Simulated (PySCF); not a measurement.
Gas-phase reaction: H₃SiSiCl₃ + 2 H + SiH → 3 SiH₂Cl

Method: PySCF energies plus ideal-gas RRHO corrections (1 bar). † marks an energy on the PBE0/def2-TZVP geometry and frequencies; other levels use their own. MP2 freezes the core. 6-31G* has spherical d functions here. Open shells (unrestricted): H (multiplicity 2), SiH (multiplicity 2, electronic degeneracy 4), SiH₂Cl (multiplicity 2); the rest are closed-shell singlets. Spin-orbit splitting is ignored; it lowers the true energy and changes the entropy of SiH. H₃SiSiCl₃, SiH₂Cl: computed as isolated molecules; such fragments, hydroxides, amides, oligomers or adducts are transient or little studied in the gas. MP2 isn't extrapolated to the basis-set limit; its ΔH°(298 K) is -245.3 kJ in def2-SVP and -259.9 kJ in def2-TZVPP. The harmonic model lacks anharmonicity and excited electronic states, which grow with temperature; levels with a mode under 35 cm⁻¹ are left out. Internal rotation in H₃SiSiCl₃ is treated as a harmonic vibration of one conformer, which makes the entropy rough.

```csv
level,"ΔE electronic, kJ","ΔH°(298 K), kJ","ΔS°(298 K), J/K","ΔG°(1800 K), kJ"
HF/6-31G*,-282,-252,-13,-168
MP2/def2-SVP†,-271,-245,-18,-154
MP2/def2-TZVPP†,-286,-260,-18,-169
PBE0/def2-SVP†,-303,-277,-18,-186
LDA/def2-TZVP†,-329,-303,-18,-212
ωB97M-V/def2-TZVP†,-289,-263,-18,-172
ωB97X-V/def2-TZVP†,-298,-272,-18,-181
```
ΔH° is lowest at LDA/def2-TZVP† and highest at MP2/def2-SVP†. No reference value is set beside these.
